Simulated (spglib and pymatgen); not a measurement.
Dy$_{4}$CdPd structure problem

```
CELL_PARAMETERS angstrom
      0.00000     6.81671     6.81671
      6.81671     0.00000     6.81671
      6.81671     6.81671     0.00000
ATOMIC_POSITIONS crystal
  Dy 0.14609 0.56173 0.14609
  Dy 0.14609 0.14609 0.56173
  Dy 0.14609 0.14609 0.14609
  Dy 0.56173 0.14609 0.14609
  Dy 0.31020 0.68980 0.68980
  Dy 0.31020 0.31020 0.68980
  Dy 0.68980 0.31020 0.31020
  Dy 0.68980 0.68980 0.31020
  Dy 0.68980 0.31020 0.68980
  Dy 0.31020 0.68980 0.31020
  Dy 0.93456 0.56544 0.56544
  Dy 0.93456 0.93456 0.56544
  Dy 0.56544 0.93456 0.93456
  Dy 0.56544 0.56544 0.93456
  Dy 0.56544 0.93456 0.56544
  Dy 0.93456 0.56544 0.93456
  Cd 0.91828 0.24516 0.91828
  Cd 0.91828 0.91828 0.24516
  Cd 0.91828 0.91828 0.91828
  Cd 0.24516 0.91828 0.91828
  Pd 0.35540 0.93380 0.35540
  Pd 0.35540 0.35540 0.93380
  Pd 0.35540 0.35540 0.35540
  Pd 0.93380 0.35540 0.35540
```

Task: Convert this structure to an XYZ file.

Result: 
```xyz
24
Lattice="0.0000 6.8167 6.8167 6.8167 0.0000 6.8167 6.8167 6.8167 0.0000" Properties=species:S:1:pos:R:3 pbc="T T T"
Dy     4.8250     1.9917     4.8250
Dy     4.8250     4.8250     1.9917
Dy     1.9917     1.9917     1.9917
Dy     1.9917     4.8250     4.8250
Dy     9.4043     6.8167     6.8167
Dy     6.8167     6.8167     4.2291
Dy     4.2291     6.8167     6.8167
Dy     6.8167     6.8167     9.4043
Dy     6.8167     9.4043     6.8167
Dy     6.8167     4.2291     6.8167
Dy     7.7089    10.2251    10.2251
Dy    10.2251    10.2251    12.7412
Dy    12.7412    10.2251    10.2251
Dy    10.2251    10.2251     7.7089
Dy    10.2251     7.7089    10.2251
Dy    10.2251    12.7412    10.2251
Cd     7.9308    12.5193     7.9308
Cd     7.9308     7.9308    12.5193
Cd    12.5193    12.5193    12.5193
Cd    12.5193     7.9308     7.9308
Pd     8.7881     4.8453     8.7881
Pd     8.7881     8.7881     4.8453
Pd     4.8453     4.8453     4.8453
Pd     4.8453     8.7881     8.7881
```

Structure: Materials Project mp-1212939, relaxed with DFT. (spglib and pymatgen; tolerance 0.01 Å.)
